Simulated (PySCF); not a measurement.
Gas-phase reaction: SiH₄ + 2 CHCl₂ → CH₃SiHCl₂ + CH₂Cl₂

Computed with PySCF and rigid-rotor harmonic-oscillator thermochemistry at 1 bar. † marks an energy on the PBE0/def2-TZVP geometry and frequencies; other levels use their own. MP2 freezes the core. 6-31G* has spherical d functions here. Open shells (unrestricted): CHCl₂ (multiplicity 2); the rest are closed-shell singlets. B3LYP is the form with VWN-RPA correlation. CHCl₂: computed as isolated molecules; such fragments, hydroxides, amides, oligomers or adducts are transient or little studied in the gas. MP2 isn't extrapolated to the basis-set limit; its ΔH°(298 K) is -692.0 kJ in def2-SVP and -721.6 kJ in def2-TZVPP. The harmonic model lacks anharmonicity and excited electronic states, which grow with temperature; levels with a mode under 35 cm⁻¹ are left out. Internal rotation in CH₃SiHCl₂ is treated as a harmonic vibration of one conformer, which makes the entropy rough.

| level | ΔE electronic, kJ | ΔH°(298 K), kJ | ΔS°(298 K), J/K | ΔG°(1200 K), kJ |
|---|---|---|---|---|
| B3LYP/def2-TZVP† | -677 | -640 | -169 | -436 |
| BLYP/def2-TZVP† | -652 | -614 | -169 | -411 |
| HF/6-31G* | -626 | -586 | -167 | -383 |
| MP2/def2-TZVPP† | -759 | -722 | -169 | -518 |
| PBE0/def2-SVP† | -697 | -659 | -169 | -456 |
ΔH° is lowest at MP2/def2-TZVPP† and highest at HF/6-31G*. No reference value is set beside these.
